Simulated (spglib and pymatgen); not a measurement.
Simulated powder pattern, Co Kα, λ = 1.79026 Å (kinematic, ideal powder, no thermal factors, no anomalous dispersion; the 14 strongest lines at most, above 1 %, up to 2θ = 90°):

| 2θ (°) | I/Imax (%) |
|---|---|
| 17.14 | 1.6 |
| 33.17 | 2.0 |
| 34.69 | 1.7 |
| 40.27 | 4.9 |
| 45.27 | 25 |
| 49.87 | 33 |
| 53.12 | 100 |
| 58.26 | 22 |
| 61.21 | 24 |
| 62.17 | 12 |
| 65.95 | 3.3 |
| 68.71 | 3.4 |
| 69.62 | 7.2 |
| 87.01 | 5.0 |

Q: Pick the candidate that matches the pattern.
(A) TmGa2Ni3, P6/mmm (No. 191), a = b = 8.8833 Å, c = 3.8858 Å, α = β = 90.00°, γ = 120.00°
(B) Dy4Ga12Ni, Im-3m (No. 229), a = b = c = 8.4969 Å, α = β = γ = 90.00°
(C) Ga2(Ni7B2)3, Fm-3m (No. 225), a = b = c = 10.4654 Å, α = β = γ = 90.00°
(D) Ga3(Ni10B3)2, Fm-3m (No. 225), a = b = c = 10.4019 Å, α = β = γ = 90.00°

A: D, Ga3(Ni10B3)2, Fm-3m (No. 225), a = b = c = 10.4019 Å, α = β = γ = 90.00°

Other candidates: Dy4Ga12Ni, DFT-relaxed, Materials Project mp-1189966; TmGa2Ni3, DFT-relaxed, Materials Project mp-1106118; Ga2(Ni7B2)3, DFT-relaxed, Materials Project mp-1193255.

The structure is the DFT-relaxed one (GGA, GGA+U or r2SCAN) of Materials Project entry mp-977324. By spglib and pymatgen, symprec 0.01 Å.
